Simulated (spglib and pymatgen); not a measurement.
## K₃YV₂O₈: a form to analyse

Space group P-3m1 (No. 164); a = 6.021 Å, b = 6.021 Å, c = 7.817 Å, α = 90.00°, β = 90.00°, γ = 120.00°

| atom | site | symmetry | x | y | z |
|---|---|---|---|---|---|
| K | 2d | 3m. | 0.6667 | 0.3333 | 0.2933 |
| K | 1a | -3m. | 0.0000 | 0.0000 | 0.0000 |
| Y | 1b | -3m. | 0.0000 | 0.0000 | 0.5000 |
| V | 2d | 3m. | 0.3333 | 0.6667 | 0.2515 |
| O | 2d | 3m. | 0.3333 | 0.6667 | 0.0363 |
| O | 6i | .m. | 0.1741 | 0.3482 | 0.3281 |

**Question.** Which reflections appear in the electron diffraction pattern down [010]?

**Answer.** one of each Friedel pair, out to 0.51 1/Å (kinematic intensities, thin crystal, no double diffraction; above 0.5 % of the strongest):

| hkl | g (1/Å) | d (Å) | I (%) |
|---|---|---|---|
| 001 | 0.128 | 7.817 | 17 |
| 100 | 0.192 | 5.215 | 0.9 |
| 101 | 0.231 | 4.338 | 16 |
| 002 | 0.256 | 3.908 | 15 |
| 102 | 0.320 | 3.127 | 36 |
| 1 0 -2 | 0.320 | 3.127 | 60 |
| 200 | 0.384 | 2.607 | 3.6 |
| 003 | 0.384 | 2.606 | 38 |
| 201 | 0.404 | 2.473 | 5.5 |
| 2 0 -1 | 0.404 | 2.473 | 4.1 |
| 103 | 0.429 | 2.331 | 1.8 |
| 1 0 -3 | 0.429 | 2.331 | 5.2 |
| 202 | 0.461 | 2.169 | 100 |
| 2 0 -2 | 0.461 | 2.169 | 4.3 |
| 004 | 0.512 | 1.954 | 34 |

Coordinates from mp-1105034 of the Materials Project (computed, not measured). Worked out with spglib and pymatgen to 0.01 Å.
